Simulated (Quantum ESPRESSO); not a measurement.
**Tl2TeCl6 (changed cell): field gradients at the nuclei**

```
Tl2Cl6Te
1.0
    0.00000     5.01606     5.16806
    5.01606     0.00000     5.16806
    5.01606     5.01606     0.00000
Tl Te Cl
2 1 6
Direct
  0.25000   0.25000   0.25000
  0.75000   0.75000   0.75000
  0.00000   0.00000   0.00000
  0.74545   0.25455   0.74545
  0.25455   0.74545   0.25455
  0.74545   0.25455   0.25455
  0.25455   0.74545   0.74545
  0.75182   0.75182   0.24818
  0.24818   0.24818   0.75182
```
The cell was made here from a computed Materials Project entry: strained by +2 % along the cube axis and by -1 % across it, atoms relaxed (PBE without dispersion, pw.x of a modified build of Quantum ESPRESSO, symmetry kept). The parent is Tl2TeCl6 in Fm-3m; whether this form has been observed was not checked. Stability against distortions was not tested.

Computed: field gradients by a PBE PAW density (pw.x of Quantum ESPRESSO, JTH datasets) with the all-electron reconstruction of Petrilli and co-workers, 25 Ha, k-mesh 4×4×4 through Γ.

```
site                    site symmetry  Vzz (a.u.)   η_Q  ∣C_Q∣ (MHz)
----------------------  -------------  ----------  ----  -----------
Tl (atoms 1, 2)                  -4m2       0.034  0.00            –
Te (atom 3)                     4/mmm       0.152  0.00            –
Cl1 (atoms 4, 5, 6, 7)            m2m       1.551  0.04  29.8 (³⁵Cl)
Cl2 (atoms 8, 9)                  4mm       1.515  0.00  29.1 (³⁵Cl)
```

Quadrupole moments taken as inputs (sizes, barn, from the tables of PySCF and pymatgen): ³⁵Cl 0.0817.

Convention: |Vzz| is the largest principal value, η_Q = (Vxx − Vyy)/Vzz, |C_Q| = |eQVzz/h|. Cores are frozen. Against all-electron runs on small test molecules, this scheme's |Vzz| missed by −3 to −9 % on Cl. Tl, Te had no test against all-electron runs. Spin–orbit coupling is left out, a limit on Tl, Te.
